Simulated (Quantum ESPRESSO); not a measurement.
Field gradients of BeF$_{2}$ from the PAW reconstruction of the field gradient on a scalar-relativistic PBE ground state (a modified build of Quantum ESPRESSO, JTH datasets). The input of pw.x:

```
&CONTROL
  calculation = 'scf'
  prefix = 'x'
  pseudo_dir = './pseudo'
  outdir = './out'
  tprnfor = .true.
/
&SYSTEM
  ibrav = 0
  nat = 9
  ntyp = 2
  ecutwfc = 45
  ecutrho = 180
  occupations = 'fixed'
  nbnd = 31
/
&ELECTRONS
  conv_thr = 1e-11
/
ATOMIC_SPECIES
Be 9.012 Be.GGA_PBE-JTH.UPF
F 18.998 F.GGA_PBE-JTH.UPF
CELL_PARAMETERS angstrom
    4.865039900222     0.000000000000     0.000000000000
   -2.432519950111     4.213248144017     0.000000000000
    0.000000000000     0.000000000000     5.332340000000
ATOMIC_POSITIONS crystal
Be     0.000000000000     0.500000000000     0.666667000000
Be     0.500000000000     0.000000000000     0.000000333333
Be     0.500000000000     0.500000000000     0.333333666667
F      0.795376931583     0.590753863167     0.500000333333
F      0.204623068417     0.795376931583     0.833333666667
F      0.409246136833     0.204623068417     0.166667000000
F      0.204623068417     0.409246136833     0.500000333333
F      0.795376931583     0.204623068417     0.833333666667
F      0.590753863167     0.795376931583     0.166667000000
K_POINTS automatic
5 5 4 0 0 0
```
The cell was made here from a computed Materials Project entry: F4 and its equivalents moved by 0.04 Å along (0.00, 1.00, 0.00), space group kept. The parent is BeF2 in P6₂22; whether this form has been observed was not checked. Stability against distortions was not tested.

Vzz is the sum of three terms, each taken along its main axis: the smooth valence density, the ions (nucleus and frozen core) with the augmentation charges of all other spheres, and the all-electron minus smooth density in the atom's own sphere. The split hangs on the datasets.  Cores are frozen. Against all-electron runs on small test molecules, this scheme's |Vzz| missed by −6 to +4 % (−29 % in KF) on F.

| site | smooth valence density | ions and other spheres | own sphere | Vzz (a.u.) |
|---|---|---|---|---|
| F (atoms 4, 5, 6, 7, 8, 9) | -0.335 | 0.541 | ? | ? |

Some entries are withheld; supply them.


- F (atoms 4, 5, 6, 7, 8, 9), own sphere: 0.931
- F (atoms 4, 5, 6, 7, 8, 9), Vzz (a.u.): 1.137
